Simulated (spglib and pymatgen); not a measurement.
# CaHg3 in P6₃/mmc

Space group P6₃/mmc (No. 194); a = b = 6.7085 Å, c = 5.0830 Å, α = β = 90.00°, γ = 120.00°

```
atom  site  symmetry       x       y       z
----  ----  --------  ------  ------  ------
Ca      2d      -6m2  0.6667  0.3333  0.2500
Hg      6h       mm2  0.1624  0.3249  0.2500
```

All Ca atoms are moved by 0.15 Å along [001], the rest is kept.

Q: Give the symmetry of the changed crystal and its independent sites.

A: Hexagonal, point group 6mm (order 12, from 24), Pearson symbol hP8. Geometry alone; nothing is said of energy. Sites in one of the equivalent settings:

Space group P6₃mc (No. 186); a = 6.7085 Å, b = 6.7085 Å, c = 5.0830 Å, α = 90.00°, β = 90.00°, γ = 120.00°

```
atom  site  symmetry       x       y       z
----  ----  --------  ------  ------  ------
Ca      2b       3m.  0.6667  0.3333  0.2795
Hg      6c       .m.  0.1624  0.3249  0.2500
```

Coordinates from mp-863648 of the Materials Project (computed, not measured). Worked out with spglib and pymatgen to 0.01 Å.
